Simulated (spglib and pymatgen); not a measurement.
Simulated powder pattern, Cu Kα, λ = 1.54184 Å (kinematic, ideal powder, no thermal factors, no anomalous dispersion; the 14 strongest lines at most, above 1 %, up to 2θ = 90°):

| 2θ (°) | I/Imax (%) |
|---|---|
| 26.94 | 30 |
| 31.10 | 61 |
| 34.37 | 20 |
| 39.30 | 73 |
| 39.84 | 100 |
| 42.94 | 70 |
| 43.04 | 29 |
| 45.44 | 55 |
| 50.26 | 27 |
| 57.75 | 24 |
| 68.81 | 18 |
| 72.45 | 36 |
| 72.66 | 36 |
| 86.60 | 16 |

Problem. Pick the candidate that matches the pattern.
(A) Ni(BW)2, Immm (No. 71), a = 3.1922 Å, b = 4.5474 Å, c = 7.0663 Å, α = β = γ = 90.00°
(B) MnB4W3, Pmm2 (No. 25), a = 3.0698 Å, b = 3.1409 Å, c = 8.2745 Å, α = β = γ = 90.00°
(C) Fe(BW)2, Immm (No. 71), a = 3.1521 Å, b = 4.5628 Å, c = 7.0992 Å, α = β = γ = 90.00°
(D) Ni(BW)3, Cmcm (No. 63), a = 3.1931 Å, b = 8.4071 Å, c = 10.7378 Å, α = β = γ = 90.00°

Solution. D, Ni(BW)3, Cmcm (No. 63), a = 3.1931 Å, b = 8.4071 Å, c = 10.7378 Å, α = β = γ = 90.00°

Other candidates: Fe(BW)2, DFT-relaxed, Materials Project mp-1068296; MnB4W3, DFT-relaxed, Materials Project mp-1221699; Ni(BW)2, DFT-relaxed, Materials Project mp-1070761.

Coordinates from mp-1104181 of the Materials Project (computed, not measured). Analysis: spglib and pymatgen, 0.01 Å.
